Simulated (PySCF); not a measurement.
Gas-phase reaction: 2 InH + InI3 ⇌ 3 InI + 2 H

Computed with PySCF (xtb for GFN2) and rigid-rotor harmonic-oscillator thermochemistry at 1 bar. † marks an energy on the PBE0/def2-TZVP geometry and frequencies; other levels use their own. MP2 freezes the core. Open shells (unrestricted): H (multiplicity 2); the rest are closed-shell singlets. GFN2 has no spin-polarisation term. B3LYP is the form with VWN-RPA correlation. I, In: scalar-relativistic def2 core potential, no spin-orbit coupling. InH: computed as isolated molecules; such fragments, hydroxides, amides, oligomers or adducts are transient or little studied in the gas. MP2 isn't extrapolated to the basis-set limit; its ΔH°(298 K) is 173.9 kJ in def2-SVP and 164.1 kJ in def2-TZVPP. The harmonic model lacks anharmonicity and excited electronic states, which grow with temperature; levels with a mode under 35 cm⁻¹ are left out. Soft modes under 120 cm⁻¹ make the harmonic entropy rough for InI3.

```json
[
 {"level": "B3LYP/def2-TZVP†", "ΔE electronic, kJ": "184", "ΔH°(298 K), kJ": "170", "ΔS°(298 K), J/K": "218", "ΔG°(800 K), kJ": "-7"},
 {"level": "GFN2-xTB", "ΔE electronic, kJ": "234", "ΔH°(298 K), kJ": "224", "ΔS°(298 K), J/K": "212", "ΔG°(800 K), kJ": "52"},
 {"level": "MP2/def2-TZVPP†", "ΔE electronic, kJ": "178", "ΔH°(298 K), kJ": "164", "ΔS°(298 K), J/K": "218", "ΔG°(800 K), kJ": "-13"},
 {"level": "PBE/def2-SVP", "ΔE electronic, kJ": "165", "ΔH°(298 K), kJ": "152", "ΔS°(298 K), J/K": "215", "ΔG°(800 K), kJ": "-22"},
 {"level": "PBE/def2-TZVP†", "ΔE electronic, kJ": "173", "ΔH°(298 K), kJ": "159", "ΔS°(298 K), J/K": "218", "ΔG°(800 K), kJ": "-18"},
 {"level": "PBE0/def2-SVP†", "ΔE electronic, kJ": "179", "ΔH°(298 K), kJ": "165", "ΔS°(298 K), J/K": "218", "ΔG°(800 K), kJ": "-12"},
 {"level": "PBE0/def2-TZVP", "ΔE electronic, kJ": "190", "ΔH°(298 K), kJ": "176", "ΔS°(298 K), J/K": "218", "ΔG°(800 K), kJ": "-2"},
 {"level": "ωB97X-V/def2-TZVP†", "ΔE electronic, kJ": "229", "ΔH°(298 K), kJ": "215", "ΔS°(298 K), J/K": "218", "ΔG°(800 K), kJ": "38"}
]
```
ΔH° is lowest at PBE/def2-SVP and highest at GFN2-xTB. No reference value is set beside these.
